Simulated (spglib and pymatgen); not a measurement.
```
ScRu3C
1.0
    4.06131     0.00000     0.00000
    0.00000     4.06131     0.00000
    0.00000     0.00000     4.06131
Sc Ru C
1 3 1
Direct
  0.00000   0.00000   0.00000
  0.00000   0.50000   0.50000
  0.50000   0.00000   0.50000
  0.50000   0.50000   0.00000
  0.50000   0.50000   0.50000
```

Q: Compute the reciprocal basis b1, b2, b3 (a_i·b_j = 2π δ_ij).

A: rows in 1/Å:
```
1.5471  0.0000  0.0000
0.0000  1.5471  0.0000
0.0000  0.0000  1.5471
```

Zone volume 3.703 Å⁻³.

Q: Reduce the Γ-centred 6×6×6 Monkhorst–Pack mesh by symmetry and time reversal: how many points are left?

A: 20 of 216.

Structure: Materials Project mp-7130, relaxed with DFT. (spglib and pymatgen; tolerance 0.01 Å.)
